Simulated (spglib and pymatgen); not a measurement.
**TcIr3 in P6₃/mmc**

Space group P6₃/mmc (No. 194); a = 5.4825 Å, b = 5.4825 Å, c = 4.3659 Å, α = 90.00°, β = 90.00°, γ = 120.00°

```json
[
 {"atom": "Tc", "site": "2d", "symmetry": "-6m2", "x": "0.6667", "y": "0.3333", "z": "0.2500"},
 {"atom": "Ir", "site": "6h", "symmetry": "mm2", "x": "0.1665", "y": "0.3329", "z": "0.2500"}
]
```

Q: What layers does a cut along (001) meet, and what is the surface unit cell?

A: Surface mesh 5.482 Å × 5.482 Å, angle 120.0°, area 26.03 Å². The stacking repeats (up to a lateral shift) every 4.366 Å. Layers (atoms within 0.1 Å grouped), per mesh:

```tsv
layer	height (Å)	atoms	gap to next (Å)
1	0.00	Ir3 Tc	2.18
2	2.18	Ir3 Tc	2.18
```

The structure is the DFT-relaxed one (GGA, GGA+U or r2SCAN) of Materials Project entry mp-867345. Analysis: spglib and pymatgen, 0.01 Å.
